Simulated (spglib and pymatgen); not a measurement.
Space group P4/mbm (No. 127); a = b = 7.3350 Å, c = 4.3512 Å, α = β = γ = 90.00°

| atom | site | symmetry | x | y | z |
|---|---|---|---|---|---|
| Sm | 4h | m.2m | 0.1768 | 0.3232 | 0.5000 |
| Sc | 2a | 4/m.. | 0.0000 | 0.0000 | 0.0000 |
| Si | 4g | m.2m | 0.3816 | 0.1184 | 0.0000 |

Task: Generate every atomic position in the conventional cell.

Result: 10 atoms, in fractional coordinates:

| atom | x | y | z |
|---|---|---|---|
| Sm | 0.1768 | 0.3232 | 0.5000 |
| Sm | 0.3232 | 0.8232 | 0.5000 |
| Sm | 0.6768 | 0.1768 | 0.5000 |
| Sm | 0.8232 | 0.6768 | 0.5000 |
| Sc | 0.0000 | 0.0000 | 0.0000 |
| Sc | 0.5000 | 0.5000 | 0.0000 |
| Si | 0.1184 | 0.6184 | 0.0000 |
| Si | 0.3816 | 0.1184 | 0.0000 |
| Si | 0.6184 | 0.8816 | 0.0000 |
| Si | 0.8816 | 0.3816 | 0.0000 |

Structure: Materials Project mp-1205812, relaxed with DFT. (spglib and pymatgen; tolerance 0.01 Å.)
